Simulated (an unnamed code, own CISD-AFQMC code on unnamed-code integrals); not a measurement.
AlCl2, SMILES `[Cl][Al-][Cl]` (lower singlet) (charge -1, multiplicity 1). This singlet lies 1.88 eV below the relaxed triplet at the level frozen-core CCSD(T)/aug-cc-pVTZ // PBE0-D3(BJ)/def2-TZVPD (unnamed code).

Z-matrix (Å, degrees):
```
Al
Cl 1 2.2804
Cl 1 2.2804 2 99.11
```
Charge -1, spin multiplicity 1.

Frozen-core correlation energies in aug-cc-pVDZ at a geometry from PBE0-D3(BJ)/def2-TZVPD, on an HF energy of -1161.10606 Ha (<S^2> = 0.00, restricted and unstable towards unrestricted orbitals). Wave-function levels are from the unnamed code, the walk from an own CISD-AFQMC code on the unnamed code integrals (time step 0.005/Ha, trial state from CCSD amplitudes, largest double 0.12).

```csv
level,correlation energy (mHa)
MP2,-358.7
CCSD,-390.6
CCSD(T),-402.3
```

What correlation energy does phaseless AFQMC give, and where does it lie among these levels?

-404.0 ± 0.4 mHa (one standard error). AFQMC minus each level: MP2 -45.2 mHa, CCSD -13.4 mHa, CCSD(T) -1.7 mHa.
